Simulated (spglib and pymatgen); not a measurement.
Space group P2₁/c (No. 14); a = 8.463 Å, b = 4.167 Å, c = 8.382 Å, α = 90.00°, β = 90.20°, γ = 90.00°

| atom | site | symmetry | x | y | z |
|---|---|---|---|---|---|
| Pm | 4e | 1 | 0.2746 | 0.2210 | 0.1265 |
| Se | 4e | 1 | 0.0023 | 0.6828 | 0.1180 |
| Se | 4e | 1 | 0.6315 | 0.2430 | 0.1254 |

Problem. Do the factor-group analysis of the Γ-point phonons.

Solution. Point group 2/m, 12 atoms in the primitive cell, 36 modes. Γ = 9Ag + 9Bg + 9Au + 9Bu. Acoustic: Au + 2Bu. IR active: 8Au + 7Bu. Raman active: 9Ag + 9Bg. Silent: none. (Labels as in phonopy's character tables, standard setting.)

The structure is the DFT-relaxed one (GGA, GGA+U or r2SCAN) of Materials Project entry mp-1232221. (spglib and pymatgen; tolerance 0.01 Å.)
